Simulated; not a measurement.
Molecule: AlH₂, charge 1, multiplicity 1. 
Geometry from a B3LYP-D3(BJ)/def2-TZVP optimisation:
```
Al
H 1 1.5491
H 1 1.5491 2 180.00
```
Charge +1, spin multiplicity 1.

Basis-set convergence of Hartree-Fock and CCSD(T) correlation energies (hartree) with the program. Correlated levels leave the core frozen unless marked. No spin-orbit coupling. Non-relativistic.

```json
[
 {"basis": "def2-SVPD", "functions": "40", "E(HF)": "-242.70243", "E(corr, CCSD(T))": "-0.07080"},
 {"basis": "def2-TZVPPD", "functions": "82", "E(HF)": "-242.78561", "E(corr, CCSD(T))": "-0.07871"},
 {"basis": "def2-QZVPPD", "functions": "142", "E(HF)": "-242.79222", "E(corr, CCSD(T))": "-0.08153"}
]
```

Extrapolating the two largest sets (X = 3 and 4) as X^-3: E(corr) = (64·(-0.08153) - 27·(-0.07871))/37 = -0.0836 Eh, an estimate of the basis-set limit. The largest set recovers 97.5 % of it, the smallest 84.7 %.
